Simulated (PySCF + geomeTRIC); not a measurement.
Species: CF₃I, SMILES `FC(F)(F)I` (charge 0, multiplicity 1).

Q: Give a relaxed geometry from B3LYP-D3(BJ)/def2-TZVP (PySCF + geomeTRIC).

A: the end point of this relaxation (outside a Z-matrix the atoms follow the SMILES, hydrogens last).
Z-matrix (Å, degrees):
```
C
F 1 1.3324
F 1 1.3324 2 108.46
F 1 1.3326 2 108.45 3 -117.64
I 1 2.1659 2 110.46 3 121.17
```
